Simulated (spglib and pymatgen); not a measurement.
Simulated powder pattern, Cu Kα1, λ = 1.54056 Å (kinematic, ideal powder, no thermal factors, no anomalous dispersion; the 14 strongest lines at most, above 1 %, up to 2θ = 90°):

| 2θ (°) | I/Imax (%) |
|---|---|
| 32.49 | 32 |
| 33.38 | 9.2 |
| 34.63 | 100 |
| 37.45 | 40 |
| 42.95 | 5.4 |
| 45.26 | 17 |
| 49.49 | 6.4 |
| 51.03 | 5.3 |
| 54.87 | 13 |
| 56.30 | 6.9 |
| 60.15 | 19 |
| 67.05 | 8.8 |
| 70.85 | 11 |
| 76.67 | 9.5 |

Pick the candidate that matches the pattern.
(A) NdSi3Rh, I4mm (No. 107), a = b = 4.2279 Å, c = 9.8094 Å, α = β = γ = 90.00°
(B) Nd2InRh2, P4/mbm (No. 127), a = b = 7.5868 Å, c = 4.0034 Å, α = β = γ = 90.00°
(C) NdSi2Rh3, P6/mmm (No. 191), a = b = 5.5436 Å, c = 3.6046 Å, α = β = 90.00°, γ = 120.00°
(D) NdSi2Rh, Cmcm (No. 63), a = 4.2677 Å, b = 16.7351 Å, c = 4.2225 Å, α = β = γ = 90.00°

B, Nd2InRh2, P4/mbm (No. 127), a = b = 7.5868 Å, c = 4.0034 Å, α = β = γ = 90.00°

Other candidates: NdSi2Rh3, DFT-relaxed, Materials Project mp-29742; NdSi2Rh, DFT-relaxed, Materials Project mp-1025495; NdSi3Rh, DFT-relaxed, Materials Project mp-1070321.

Structure: Materials Project mp-646420, relaxed with DFT. Worked out with spglib and pymatgen to 0.01 Å.
